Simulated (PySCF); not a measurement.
Gas-phase reaction: SiF₃ + 3 SiCl₃ → 3 SiCl₃F + Si

Energies from PySCF (xtb for GFN2), thermal terms from the rigid-rotor harmonic-oscillator model, ideal gas at 1 bar. † marks an energy on the PBE0/def2-TZVP geometry and frequencies; other levels use their own. CCSD(T) freezes the core. 6-31G* has spherical d functions here. Open shells (unrestricted): SiF₃ (multiplicity 2), SiCl₃ (multiplicity 2), Si (multiplicity 3, electronic degeneracy 9); the rest are closed-shell singlets. GFN2 has no spin-polarisation term. Spin-orbit splitting is ignored; it lowers the true energy and changes the entropy of Si. B3LYP is the form with VWN-RPA correlation. CCSD(T) isn't extrapolated to the basis-set limit; its ΔH°(298 K) is -305.2 kJ in def2-SVP and -282.5 kJ in def2-TZVPP. The harmonic model lacks anharmonicity and excited electronic states, which grow with temperature; levels with a mode under 35 cm⁻¹ are left out.

ΔH° and ΔS° at 298 K: B3LYP/6-31G* -238 kJ, -83 J/K; CCSD(T)/def2-SVP† -305 kJ, -80 J/K; GFN2-xTB -155 kJ, -72 J/K; HF/6-31G* -247 kJ, -80 J/K.

Problem. With the heat capacities included, give log10 K (1 bar) at 800, 1200, 1400, 1600, 2000 K from B3LYP/6-31G*, CCSD(T)/def2-SVP†, GFN2-xTB, HF/6-31G*.

Solution. 
| T (K) | B3LYP/6-31G* | CCSD(T)/def2-SVP† | GFN2-xTB | HF/6-31G* |
|---|---|---|---|---|
| 800 | 11.4 | 15.9 | 6.6 | 12.1 |
| 1200 | 6.4 | 9.5 | 3.4 | 6.9 |
| 1400 | 4.9 | 7.6 | 2.5 | 5.4 |
| 1600 | 3.9 | 6.3 | 1.8 | 4.3 |
| 2000 | 2.4 | 4.4 | 0.9 | 2.8 |
